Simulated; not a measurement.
**Ti2NOF MXene bilayer (like faces together) in a perpendicular field**

Wanted: the out-of-plane response of the Ti2NOF MXene bilayer (like faces together). A positive field points along +c.

Program: an electronic-structure code. Level of theory: plane-wave DFT, PBE-D4, built-in PAW (set soft_1); PAW set soft_1, in the first sound run; inputs show where later runs differ. Results are calculated unless marked as measured.

### Step 1. The structure

The cell holds 10 atoms: 2 F, 4 Ti, 2 N and 2 O. Its edges and angles: a = 3.029 Å, b = 3.029 Å, c = 54.988 Å, α = 90.0°, β = 90.0°, γ = 120.0°. Regions: layer 1: Ti2NOF MXene, 5 atoms (1 F, 2 Ti, 1 N and 1 O); layer 2: Ti2NOF MXene, 5 atoms (1 F, 2 Ti, 1 N and 1 O). Vacuum lies along c.

### Step 2. Relaxation

The starting cell is a guess, so the in-plane lattice and the atoms are relaxed first, with the slab cut off from its images along the normal.

input.yaml

```yaml
crystal:
  lattice:
    - [3.02874, 0.0, 0.0]
    - [-1.51437, 2.6229657815, 0.0]
    - [0.0, 0.0, 54.9882276029]
  atoms:
    - { symbol: F, position: [0.3333333333, 0.6666666667, 0.3909927804] }
    - { symbol: Ti, position: [0.6666666667, 0.3333333333, 0.4090172389] }
    - { symbol: "N", position: [0.0, 0.0, 0.4307502563] }
    - { symbol: Ti, position: [0.3333333333, 0.6666666667, 0.4524832738] }
    - { symbol: O, position: [0.6666666667, 0.3333333333, 0.4736307195] }
    - { symbol: F, position: [0.6666666667, 0.3333333333, 0.6090072196] }
    - { symbol: Ti, position: [0.0, 0.0, 0.5909827611] }
    - { symbol: "N", position: [0.3333333333, 0.6666666667, 0.5692497437] }
    - { symbol: Ti, position: [0.6666666667, 0.3333333333, 0.5475167262] }
    - { symbol: O, position: [0.0, 0.0, 0.5263692805] }
  periodic: [true, true, false]
kpoints:
  mp_grid: { grid: [12, 12, 1] }
hamiltonian:
  xc: pbe
  dispersion: d4
  pseudopotentials: { kind: paw, paw: { folder: soft_1 } }
scf:
  occupations: { method: fermi_dirac, width: 0.05 }
  convergence: { dr2_threshold: 1.0e-09 }
relax:
  f_tol: 0.004
  max_steps: 90
  cell: {}
output:
  write_potential: true
  write_density: true
  volumetric_format: npy
```

Run with:

```sh
dft run input.yaml --threads 4 --pin off --max-ram 6144MiB --backend cpu --events-out ev --progress --plain --runs-dir out
```

Numbers of over 12 decimals in the logs are rounded to 6 here.

Output:

```text
Warning: relax.cell: scf.convergence.dr2_threshold = 1e-9 eV is looser than the 2.06832867255e-10 eV advised for a relaxation that steers and ends on the stress (1e-10 eV for each atom of the cell: 10, times the square of relax.cell.stress_2d_tol = 0.05 N/m over 22.0 Å (the atoms' height at the walk's start and 5 Å past either face), 2.274e-2 GPa, over a crystal's default 0.05). What an SCF threshold leaves in a stress goes as its square root, and in the free energy as the threshold itself, and one threshold admits the most on a small cell: [figures from the program's tests cut] Set scf.convergence.dr2_threshold to 2.06832867255e-10 eV or tighter. [rest of the remark cut]
Engine: dft, aarch64-unknown-linux-gnu
Pseudopotentials: kind: paw
Pseudopotential: F, paw, valence charge 7, recommended cutoff 420 eV (normal), soft_1/F.paw
Pseudopotential: Ti, paw, valence charge 12, recommended cutoff 420 eV (normal), soft_1/Ti.paw
Pseudopotential: N, paw, valence charge 5, recommended cutoff 420 eV (normal), soft_1/N.paw
Pseudopotential: O, paw, valence charge 6, recommended cutoff 420 eV (normal), soft_1/O.paw
Functional definition: PBE
  parameter kappa = 0.804
  parameter beta = 0.066725
  exchange = pbe_x(kappa = kappa, mu = beta*pi^2/3)
  correlation = pbe_c(beta = beta)
Crystal: 10 atoms, lattice volume = 436.842 Å³
Basis set: ecut = 420 eV, 8427 PW (Γ), exchange–correlation on 48×48×750 points (8 copies of the dense FFT grid, shifted against one another)
Bands: 52, of which v1, the nominal top of the filled ones, is band 42 counted from 1 (41 counted from 0)
Symmetry: 6 space group operations
Space group: P3m1 (ITA 156), of the structure as read, at distance tolerance 7.6e-5 Å
k-points: 19 of 144 (time reversal used)
Non-local potential: F, projectors of the file, l = 0: 2, l = 1: 2, l = 2: 1
Non-local potential: Ti, projectors of the file, l = 0: 3, l = 1: 2, l = 2: 3, l = 3: 1
Non-local potential: N, projectors of the file, l = 0: 2, l = 1: 2, l = 2: 1
Non-local potential: O, projectors of the file, l = 0: 2, l = 1: 2, l = 2: 1
PAW form: soft (Blöchl's): semilocal exchange-correlation on the pseudo side does not see the compensation charge
PAW one-centre angular grid: F, 110 points (default); XC on 64 Gauss nodes
PAW one-centre angular grid: Ti, 590 points (default); XC on 64 Gauss nodes
PAW one-centre angular grid: N, 110 points (default); XC on 64 Gauss nodes
PAW one-centre angular grid: O, 110 points (default); XC on 64 Gauss nodes
Initial density: superposition of atomic densities (neutral atoms: chi_scale 0, normalization atom)
Initial wavefunctions: pseudopotential atomic-orbital guess
Functional: x = pbe(κ = 0.804, μ = 0.219515), c = pbe(β = 0.066725)
SCF iter   1: F=—  HF=-13543.540465 eV  |F-HF|=—  |Δ(HF+E_count)|=         —  Δρ=9.10e-2  dr2=6.46e1  ethr=3.10e-3  ⟨swp⟩=10.8  Hψ=5661  notcnv=0
preconditioner: auto → LDOS  [metal: Δε(μ)=0.066 eV  Ē_g=10.743 eV  σ=0.050 eV  W_gap=0.31  n_scr=36 (ndim 8)  ℏωp=12.3 eV  f_vac=0.725  D(μ)=4.00/eV (n_scr^D=22)  β→1.0]
SCF iter   2: F=—  HF=-13547.188559 eV  |F-HF|=—  |Δ(HF+E_count)|=    3.65e0  Δρ=1.42e-1  dr2=6.70e2  ethr=3.10e-3  ⟨swp⟩=16.0  Hψ=7213  notcnv=0  defer=62  recentre
SCF iter   3: F=—  HF=-13534.666416 eV  |F-HF|=—  |Δ(HF+E_count)|=    1.25e1  Δρ=4.14e-2  dr2=2.28e1  ethr=3.10e-3  ⟨swp⟩=9.4  Hψ=4810  notcnv=0  defer=30
SCF iter   4: F=—  HF=-13534.003789 eV  |F-HF|=—  |Δ(HF+E_count)|=   6.63e-1  Δρ=1.11e-2  dr2=4.25e0  ethr=3.10e-3  ⟨swp⟩=6.5  Hψ=3149  notcnv=0  defer=65
SCF iter   5: F=—  HF=-13533.484109 eV  |F-HF|=—  |Δ(HF+E_count)|=   5.20e-1  Δρ=4.42e-3  dr2=2.59e0  ethr=3.10e-3  ⟨swp⟩=4.3  Hψ=2012  notcnv=0  defer=30
SCF iter   6: F=—  HF=-13533.166568 eV  |F-HF|=—  |Δ(HF+E_count)|=   3.18e-1  Δρ=4.12e-3  dr2=2.09e0  ethr=3.09e-3  ⟨swp⟩=1.9  Hψ=1083  notcnv=0  defer=25
SCF iter   7: F=—  HF=-13532.643649 eV  |F-HF|=—  |Δ(HF+E_count)|=   5.23e-1  Δρ=3.27e-3  dr2=1.04e0  ethr=2.49e-3  ⟨swp⟩=3.4  Hψ=1391  notcnv=0  defer=30
SCF iter   8: F=—  HF=-13532.361274 eV  |F-HF|=—  |Δ(HF+E_count)|=   2.82e-1  Δρ=1.41e-3  dr2=3.73e-1  ethr=1.24e-3  ⟨swp⟩=4.3  Hψ=1805  notcnv=0  defer=34
SCF iter   9: F=—  HF=-13532.129809 eV  |F-HF|=—  |Δ(HF+E_count)|=   2.31e-1  Δρ=2.50e-3  dr2=3.23e-2  ethr=4.45e-4  ⟨swp⟩=4.5  Hψ=1937  notcnv=0  defer=39
SCF iter  10: F=—  HF=-13532.131385 eV  |F-HF|=—  |Δ(HF+E_count)|=   1.58e-3  Δρ=1.42e-3  dr2=3.85e-2  ethr=3.85e-5  ⟨swp⟩=5.3  Hψ=2480  notcnv=0  defer=34
SCF iter  11: F=—  HF=-13532.126574 eV  |F-HF|=—  |Δ(HF+E_count)|=   4.81e-3  Δρ=6.37e-4  dr2=1.92e-3  ethr=3.85e-5  ⟨swp⟩=4.3  Hψ=1860  notcnv=0  defer=24
SCF iter  12: F=—  HF=-13532.126540 eV  |F-HF|=—  |Δ(HF+E_count)|=   3.41e-5  Δρ=1.90e-4  dr2=3.99e-4  ethr=2.29e-6  ⟨swp⟩=3.6  Hψ=1987  notcnv=0  defer=23
SCF iter  13: F=—  HF=-13532.126645 eV  |F-HF|=—  |Δ(HF+E_count)|=   1.05e-4  Δρ=7.47e-5  dr2=4.95e-5  ethr=4.74e-7  ⟨swp⟩=3.6  Hψ=1957  notcnv=0  defer=23
SCF iter  14: F=—  HF=-13532.126592 eV  |F-HF|=—  |Δ(HF+E_count)|=   5.31e-5  Δρ=3.73e-5  dr2=1.26e-5  ethr=5.90e-8  ⟨swp⟩=2.8  Hψ=1762  notcnv=0  defer=21
SCF iter  15: F=—  HF=-13532.126589 eV  |F-HF|=—  |Δ(HF+E_count)|=   2.83e-6  Δρ=1.30e-5  dr2=1.15e-6  ethr=1.50e-8  ⟨swp⟩=3.1  Hψ=1960  notcnv=0  defer=20
SCF iter  16: F=—  HF=-13532.126542 eV  |F-HF|=—  |Δ(HF+E_count)|=   4.76e-5  Δρ=4.28e-6  dr2=5.11e-8  ethr=1.37e-9  ⟨swp⟩=3.0  Hψ=1963  notcnv=0  defer=20
SCF iter  17: F=—  HF=-13532.126542 eV  |F-HF|=—  |Δ(HF+E_count)|=   3.20e-7  Δρ=1.12e-6  dr2=4.70e-9  ethr=6.09e-11  ⟨swp⟩=3.7  Hψ=2204  notcnv=0  defer=20
SCF iter  18: F=-13532.126542 eV  HF=-13532.126542 eV  |F-HF|=1.14e-8  |Δ(HF+E_count)|=   3.17e-8  Δρ=3.04e-7  dr2=3.34e-10  ethr=1.19e-12  ⟨swp⟩=10.6  Hψ=8269  notcnv=0
SCF 1 converged in 18 iterations: F = -13532.126542 eV  dr2 = 3.34e-10
  greatest PAW one-centre occupation: 0.999 electrons in one spin orbital (limit 2), on the Ti atom at site 8 (counted from 0), in its partial waves of l = 0
relax step   1: F+E_penalty+E_count = -13532.12654212 eV  Δ(F+E_penalty+E_count) = +0.000e0 eV  max|allowed force component| = 3.766e0 eV/Å  Δτ_max = 0.0000 Å  P = -5.420 N/m  Ω = 436.842 Å³  fix = [c, alpha, beta]  reactions: c +0.000 N/m  (18 SCF iters, accepted)
Crystal: 10 atoms, lattice volume = 430.440 Å³
Basis set: ecut = 420 eV, 8127 PW (Γ), exchange–correlation on 48×48×750 points (8 copies of the dense FFT grid, shifted against one another)
Initial density: handed on by an earlier stage of this run
Initial wavefunctions: those handed on with the density
[...]
relax step   5: F+E_penalty+E_count = -13533.89162748 eV  Δ(F+E_penalty+E_count) = -6.835e-4 eV  max|allowed force component| = 3.463e-2 eV/Å  Δτ_max = 0.0276 Å  P = -0.221 N/m  Ω = 424.444 Å³  energy of the carried Pulay correction = +7.754e-3 eV  fix = [c, alpha, beta]  reactions: c -0.000 N/m  (8 SCF iters, accepted)
[...]
relax step   6: F+E_penalty+E_count = -13533.89181508 eV  Δ(F+E_penalty+E_count) = -1.876e-4 eV  max|allowed force component| = 1.812e-2 eV/Å  Δτ_max = 0.0049 Å  P = +0.078 N/m  Ω = 424.309 Å³  energy of the carried Pulay correction = +7.840e-3 eV  fix = [c, alpha, beta]  reactions: c +0.000 N/m  (7 SCF iters, accepted)
[...]
relax step   7: F+E_penalty+E_count = -13533.89183639 eV  Δ(F+E_penalty+E_count) = -2.131e-5 eV  max|allowed force component| = 1.940e-3 eV/Å  Δτ_max = 0.0029 Å  P = -0.002 N/m  Ω = 424.333 Å³  energy of the carried Pulay correction = +7.825e-3 eV  fix = [c, alpha, beta]  reactions: c -0.000 N/m  (6 SCF iters, accepted)
[...]
relax step   8: F+E_penalty+E_count = -13533.88544118 eV  Δ(F+E_penalty+E_count) = +6.395e-3 eV  max|allowed force component| = 1.265e-3 eV/Å  Δτ_max = 0.0000 Å  P = -0.192 N/m  Ω = 424.333 Å³  fix = [c, alpha, beta]  reactions: c -0.000 N/m  stress off target by 1.92e-1 N/m on what of the cell is left free  SCF on the basis re-selected at this cell (its energy is not comparable with the rows above)  (6 SCF iters)
[...]
relax step   9: F+E_penalty+E_count = -13533.88564093 eV  Δ(F+E_penalty+E_count) = -1.998e-4 eV  max|allowed force component| = 8.798e-4 eV/Å  Δτ_max = 0.0022 Å  P = -0.008 N/m  Ω = 424.060 Å³  energy of the carried Pulay correction = +1.681e-4 eV  fix = [c, alpha, beta]  reactions: c -0.000 N/m  (6 SCF iters, accepted)
iter 1 solved again at ethr=1.00e-7 eV; its pass at ethr=3.10e-3 eV (dr2=8.42e-5 eV) is discarded
SCF iter   1: F=—  HF=-13533.885427 eV  |F-HF|=—  |Δ(HF+E_count)|=         —  Δρ=2.58e-6  dr2=8.34e-9  ethr=1.00e-7  ⟨swp⟩=7.0  Hψ=10452  notcnv=0
eigensolver tolerance schedule: the retry pair's looser diagonalisation over-reported the residual by 10094.99 of it (diagonalisation noise at 0.48 of the residual, at the tolerance the schedule requests for it); recorded, not acted on — ethr = c·dr2/N_el stays at c = 1.0e-1
preconditioner: auto → LDOS  [metal: Δε(μ)=0.051 eV  Ē_g=8.669 eV  σ=0.050 eV  W_gap=0.24  n_scr=36 (ndim 8)  ℏωp=12.5 eV  f_vac=0.741  D(μ)=4.98/eV (n_scr^D=24)  β→1.0]
SCF iter   2: F=—  HF=-13533.885497 eV  |F-HF|=—  |Δ(HF+E_count)|=   7.01e-5  Δρ=2.35e-6  dr2=1.23e-8  ethr=9.93e-12  ⟨swp⟩=6.3  Hψ=4141  notcnv=0
SCF iter   3: F=—  HF=-13533.885497 eV  |F-HF|=—  |Δ(HF+E_count)|=   6.92e-9  Δρ=6.25e-7  dr2=1.11e-9  ethr=9.93e-12  ⟨swp⟩=3.4  Hψ=2113  notcnv=0
SCF iter   4: F=-13533.885497 eV  HF=-13533.885497 eV  |F-HF|=5.26e-10  |Δ(HF+E_count)|=  9.00e-10  Δρ=3.63e-7  dr2=3.98e-10  ethr=1.19e-12  ⟨swp⟩=17.5  Hψ=8185  notcnv=0
SCF 10 converged in 4 iterations: F = -13533.885497 eV  dr2 = 3.98e-10
relax step  10: F+E_penalty+E_count = -13533.88549686 eV  Δ(F+E_penalty+E_count) = +1.441e-4 eV  max|allowed force component| = 8.445e-4 eV/Å  Δτ_max = 0.0000 Å  P = -0.010 N/m  Ω = 424.060 Å³  fix = [c, alpha, beta]  reactions: c -0.000 N/m  stress off target by 1.05e-2 N/m on what of the cell is left free  SCF on the basis re-selected at this cell (its energy is not comparable with the rows above)  (4 SCF iters)
basis re-selected at this cell: Δ(F+E_penalty+E_count) = +1.441e-4 eV, ΔP = -0.003 N/m vs the last step (what re-selecting the basis moved, of the pressure what is left beyond the Pulay correction that the steps carried, after the strain that the cell walked since its last selection, with what the two solves' SCF thresholds leave and, on support functions, any second-order correction that the steps lacked; it is no m [...]
WARN: The output density's exchange-correlation potential varies sharply where the density is thin. Do not read a vacuum level from v_tot or v_xc, or from such a field of the output density. On a cell that repeats whose density bears no net charge and no dipole along the vacuum's axis use v_es (v_loc + v_h of the components); under efield.dipole_correction with no amplitude use v_es + v_field, which holds any externa [...]
SCF converged after 4 iterations
Free energy (F): -13533.885497 eV
Harris-Foulkes:  -13533.885497 eV  (|F-HF|=5.26e-10)
Internal energy: -13533.846284 eV  (E = F + TS)
E sigma→0 (E₀):  -13533.865891 eV
Entropy (-TS):   -0.039212 eV (-3.921 meV/atom)
Fermi energy:    -4.516432 eV
--- Per-component energies (eV) ---
  E_band       = -2112.795416
  E_kinetic    = 2117.776439
  E_local      = -771415.850234  (includes V_loc(G=0)·N_el)
  E_nonlocal   = 588.261612
  E_hartree    = 384338.939775
  E_xc         = -885.708334
  E_vxc        = -1119.714043  (∫ρ·V_xc dr)
  E_paw        = -5156.262167  (= ΣΔE_a)
  E_vpaw       = -961.152781  (= ΣTr[D̂ρ^β])
  E_aug_tail   = 0.004389  (compensation charges beyond the density's cutoff)
  E_ewald      = 376880.928161
  E_disp       = -1.935926  (pairwise vdW)
  E_smearing   = -0.039212  (= −TS)
  E_closure    = -0.000000  (closes the sum)
  Σ components = -13533.885497   (vs F -13533.885497, Δ=0.00e0)
--- Forces (eV/Å), atoms counted from 1 ---
  atom   1  F     -0.00000000     0.00000000     0.00002330
  atom   2  Ti     0.00000000    -0.00000000     0.00031381
  atom   3  N     -0.00000000     0.00000000    -0.00009073
  atom   4  Ti     0.00000000    -0.00000000    -0.00083015
  atom   5  O      0.00000000    -0.00000000     0.00052906
  atom   6  F     -0.00000000     0.00000000    -0.00001805
  atom   7  Ti     0.00000000    -0.00000000    -0.00038108
  atom   8  N     -0.00000000     0.00000000     0.00023664
  atom   9  Ti     0.00000000    -0.00000000     0.00084475
  atom  10  O      0.00000000    -0.00000000    -0.00062538
  max |Σ_I F_I| component: 2.16e-6 eV/Å
--- 2D stress c σ (N/m, compression-positive) ---
       -0.010463       0.000000      -0.000000
        0.000000      -0.010463       0.000000
       -0.000000       0.000000      -0.000000
  P = ½ c Tr σ = -0.0105 N/m
--- Band table (eV; the first three rows and the last of 19) ---
  k-point 0: bands = [... 38 lower, -7.8547, -7.8319, -4.5679, -4.5679, -4.5635, -4.5635, -4.1248, -4.0223, ... 6 higher]
  k-point 1: bands = [... 38 lower, -7.9257, -7.7037, -4.6708, -4.6694, -4.4676, -4.4633, -4.0939, -4.0215, ... 6 higher]
  k-point 2: bands = [... 38 lower, -7.9096, -7.6980, -4.9393, -4.9154, -4.1955, -4.1915, -4.0258, -4.0115, ... 6 higher]
  k-point 18: bands = [... 38 lower, -8.2288, -8.1412, -4.1367, -4.1333, -3.9103, -3.9075, -3.5519, -3.5486, ... 6 higher]
  the weakly bound empty levels are not read free of the cell's end (no_gap_told)
--- Relaxed structure (8 steps of the walk, 8 accepted, 2 SCFs on fresh bases) ---
  F+E_penalty+E_count = -13533.88549686 eV   max|allowed force component| = 8.445e-4 eV/Å   (the final SCF, on the basis selected at the relaxed cell)
  cell:  # Å, volume = 424.0597 Å³
    - [2.984100, -3.304044980617864e-18, 0]
    - [-1.492050, 2.584306, 0]
    - [0, 0, 54.9882276029]
  atoms:
    - { symbol: F, position: [0.333333, 0.666667, 0.392587] }
    - { symbol: Ti, position: [0.666667, 0.333333, 0.415729] }
    - { symbol: N, position: [-1.7763568395198104e-17, -2.220446049258458e-17, 0.436165] }
    - { symbol: Ti, position: [0.333333, 0.666667, 0.459095] }
    - { symbol: O, position: [0.666667, 0.333333, 0.476275] }
    - { symbol: F, position: [0.666667, 0.333333, 0.607414] }
    - { symbol: Ti, position: [-1.776356839519815e-17, -2.220446049258397e-17, 0.584276] }
    - { symbol: N, position: [0.333333, 0.666667, 0.563826] }
    - { symbol: Ti, position: [0.666667, 0.333333, 0.540871] }
    - { symbol: O, position: [-1.776356839519819e-17, -2.2204460492583343e-17, 0.523762] }
```

Elapsed: 2.7 min, on 4 threads of Arm Neoverse V1, shared host; peak memory 1 GiB; 10 min of CPU time.

This run has no spin polarisation, although Ti can carry a moment.

Relaxation path:

```
step  energy less that of the first step (eV)  largest force component (eV/Å)  volume (Å³)
   1                                   0.0000                          3.7664       436.84
   2                                  -1.5725                          1.4210       430.44
   3                                  -1.7413                          0.3614       417.41
   4                                  -1.7644                          0.0838       424.04
   5                                  -1.7651                          0.0346       424.44
   6                                  -1.7653                          0.0181       424.31
   7                                  -1.7653                          0.0019       424.33
  8*                                  -1.7589                          0.0013       424.33
   9                                  -1.7591                          0.0009       424.06
 10*                                  -1.7590                          0.0008       424.06
```

Relaxation steps marked * repeat the geometry before them on a plane-wave basis chosen anew for their cell, so energy and pressure can jump there.

Forces are held to the 6 operations that the run works with; a distortion that breaks them can't arise in this run.

```csv
cell as run,before,after,change
a (Å),3.029,2.984,-1.5 %
b (Å),3.029,2.984,-1.5 %
```

The atoms that moved most (Å, along periodic axes as changes of fractional coordinates times the final cell, across vacuum about the mean position):

```
atom     dx     dy      dz  length
 Ti2  0.000  0.000   0.369   0.369
 Ti7  0.000  0.000  -0.369   0.369
 Ti9  0.000  0.000  -0.365   0.365
 Ti4  0.000  0.000   0.364   0.364
  N8  0.000  0.000  -0.298   0.298
  N3  0.000  0.000   0.298   0.298
  O5  0.000  0.000   0.145   0.145
 O10  0.000  0.000  -0.143   0.143
```

The relaxed structure:

```cif
data_structure
_symmetry_space_group_name_H-M 'P 1'
_symmetry_Int_Tables_number 1
_cell_length_a 2.9841
_cell_length_b 2.9841
_cell_length_c 54.9882
_cell_angle_alpha 90.000
_cell_angle_beta 90.000
_cell_angle_gamma 120.000
_cell_volume 424.06
loop_
_atom_site_label
_atom_site_type_symbol
_atom_site_fract_x
_atom_site_fract_y
_atom_site_fract_z
_atom_site_occupancy
F1 F 0.33333 0.66667 0.39259 1
Ti2 Ti 0.66667 0.33333 0.41573 1
N3 N 0.00000 0.00000 0.43617 1
Ti4 Ti 0.33333 0.66667 0.45909 1
O5 O 0.66667 0.33333 0.47628 1
F6 F 0.66667 0.33333 0.60741 1
Ti7 Ti 0.00000 0.00000 0.58428 1
N8 N 0.33333 0.66667 0.56383 1
Ti9 Ti 0.66667 0.33333 0.54087 1
O10 O 0.00000 0.00000 0.52376 1
```

This step gave:

* energy at zero smearing: -13533.8659 eV

The lattice constant a goes from 3.029 to 2.984 Å.

(Continued in part 2 of 4.)

[Logs are printed without paths, hosts, clocks, repeated set-up lines and the standing remarks that a program may print on its own settings, such as how far it seeks lower states.]

[Hosts, paths, dates, database ids (printed as entryN), source tags and the programs' standing remarks are cut or masked in the printed files.]

[Maps of the electrostatic potential energy from the program leave out the sawtooth potential of an applied field or a dipole correction, so their vacuum need not be flat; planar profiles and work functions include it.]
